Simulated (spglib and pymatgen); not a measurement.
```cif
data_Al8Fe8Y8
_chemical_formula_sum 'Y8 Al8 Fe8'
_space_group_name_H-M_alt 'Amm2'
_space_group_IT_number 38
_space_group_name_Hall 'A 2 -2'
_cell_length_a 8.59008
_cell_length_b 5.39504
_cell_length_c 9.37094
_cell_angle_alpha 90.000
_cell_angle_beta 90.000
_cell_angle_gamma 90.000
loop_
_atom_site_label
_atom_site_type_symbol
_atom_site_symmetry_multiplicity
_atom_site_Wyckoff_symbol
_atom_site_fract_x
_atom_site_fract_y
_atom_site_fract_z
_atom_site_occupancy
Y1 Y 4 c 0.18525 0.00000 0.66755 1
Y2 Y 4 c 0.30153 0.00000 0.33689 1
Al1 Al 2 a 0.00000 0.00000 0.16346 1
Al2 Al 4 e 0.50000 0.24382 0.08154 1
Al3 Al 2 b 0.50000 0.50000 0.33601 1
Fe1 Fe 4 c 0.23742 0.00000 0.99245 1
Fe2 Fe 4 d 0.00000 0.25556 0.42165 1
```

Problem. Do the factor-group analysis of the Γ-point phonons.

Solution. Point group mm2, 12 atoms in the primitive cell, 36 modes. Γ = 12A1 + 5A2 + 10B1 + 9B2. Acoustic: A1 + B1 + B2. IR active: 11A1 + 9B1 + 8B2. Raman active: 11A1 + 5A2 + 9B1 + 8B2. Silent: none. (Labels as in phonopy's character tables, standard setting.)

Coordinates from mp-1216033 of the Materials Project (computed, not measured). By spglib and pymatgen, symprec 0.01 Å.
